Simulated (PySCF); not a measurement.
Gas-phase reaction: SiO + H2O + H2O2 + 3 SiF4 = 4 SiF3OH

Method: PySCF energies plus ideal-gas RRHO corrections (1 bar). † marks an energy on the PBE0/def2-TZVP geometry and frequencies. All species are closed-shell singlets. SiF3OH: computed as isolated molecules; such fragments, hydroxides, amides, oligomers or adducts are transient or little studied in the gas.

ωB97M-V/def2-TZVP† gives ΔH°(298 K) = -884 kJ.

### Question
What do BLYP/def2-TZVP†, PBE/def2-TZVP†, PBE0/def2-SVP† give?

### Answer
BLYP/def2-TZVP†: -788 kJ; PBE/def2-TZVP†: -824 kJ; PBE0/def2-SVP†: -869 kJ. For scale, ΔH°(298 K) is -884 kJ at this level, -896 kJ at ωB97X-V/def2-TZVP†, and runs from -950 to -788 kJ over the 20 levels computed.
